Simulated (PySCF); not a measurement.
Gas-phase reaction: 3 BCl₂NH₂ + 4 H = 2 BCl₃ + BH + 3 NH₃

Energies from PySCF, thermal terms from the rigid-rotor harmonic-oscillator model, ideal gas at 1 bar. † marks an energy on the PBE0/def2-TZVP geometry and frequencies; other levels use their own. 6-31G* has spherical d functions here. Open shells (unrestricted): H (multiplicity 2); the rest are closed-shell singlets. B3LYP is the form with VWN-RPA correlation. BCl₂NH₂: computed as isolated molecules; such fragments, hydroxides, amides, oligomers or adducts are transient or little studied in the gas.

r2SCAN/def2-TZVP† gives ΔH°(298 K) = -65 kJ.

Q: What do B3LYP/6-31G*, BLYP/def2-TZVP†, LDA/def2-TZVP† give?

A: B3LYP/6-31G*: -80 kJ; BLYP/def2-TZVP†: -138 kJ; LDA/def2-TZVP†: -56 kJ. For scale, ΔH°(298 K) is -65 kJ at this level, -106 kJ at ωB97M-V/def2-TZVP†, and runs from -207 to 100 kJ over the 20 levels computed.
